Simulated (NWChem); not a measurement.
System: C2H5ClGe; SMILES C=[C](Cl)[GeH3]

Computed with NWChem. Structure relaxed at the PBE0/def2-SVP level.

Question: Taking TPSS/pcseg-2 as the yardstick, which of these has the fewest basis functions while keeping “dipole (D)” within 0.2 D of it: TPSS/aug-pcseg-1; TPSS/pcseg-1; TPSS/STO-3G; TPSS/def2-SVP?

Answer: TPSS/pcseg-1.
```json
[
 {"level": "TPSS/STO-3G", "basis functions": "42", "dipole (D)": "2.07"},
 {"level": "TPSS/pcseg-1", "basis functions": "98", "dipole (D)": "1.47"},
 {"level": "TPSS/def2-SVP", "basis functions": "103", "dipole (D)": "1.27"},
 {"level": "TPSS/aug-pcseg-1", "basis functions": "154", "dipole (D)": "1.42"},
 {"level": "TPSS/pcseg-2", "basis functions": "207", "dipole (D)": "1.38"}
]
```

The yardstick is one finite set, not the basis-set limit.
